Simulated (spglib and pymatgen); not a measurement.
```cif
data_O14Rb4W4
_chemical_formula_sum 'Rb4 W4 O14'
_space_group_name_H-M_alt 'P21/c'
_space_group_IT_number 14
_space_group_name_Hall '-P 2ybc'
_cell_length_a 3.93828
_cell_length_b 14.20914
_cell_length_c 6.08847
_cell_angle_alpha 90.000
_cell_angle_beta 90.408
_cell_angle_gamma 90.000
loop_
_space_group_symop_operation_xyz
  'x, y, z'
  '-x, -y, -z'
  '-x, y+1/2, -z+1/2'
  'x, -y+1/2, z+1/2'
loop_
_atom_site_label
_atom_site_type_symbol
_atom_site_symmetry_multiplicity
_atom_site_Wyckoff_symbol
_atom_site_fract_x
_atom_site_fract_y
_atom_site_fract_z
_atom_site_occupancy
Rb1 Rb 4 e 0.48990 0.32761 0.16949 1
W1 W 4 e 0.05208 0.56200 0.28386 1
O1 O 4 e 0.00462 0.68038 0.19522 1
O2 O 4 e 0.00517 0.92154 0.08730 1
O3 O 2 c 0.00000 0.00000 0.50000 1
O4 O 4 e 0.48990 0.05255 0.22348 1
```

### Question
Treat the ions as point charges Rb +1, W +6, O -2: what are the Madelung potentials and the lattice sum per formula unit?

### Answer
Ewald energy -558.60 eV per Rb2W2O7 (-53897 kJ/mol). Potentials: Rb (4e) -12.66 V, W (4e) -58.82 V, O (4e at 0.005, 0.680, 0.195) 23.24 V, O (4e at 0.005, 0.922, 0.087) 28.44 V, O (2c) 29.69 V, O (4e at 0.490, 0.053, 0.223) 29.97 V (zero of potential: the cell average). This is the point-charge term alone, without repulsion, polarisation or covalency.

Coordinates from mp-19144 of the Materials Project (computed, not measured). (spglib and pymatgen; tolerance 0.01 Å.)
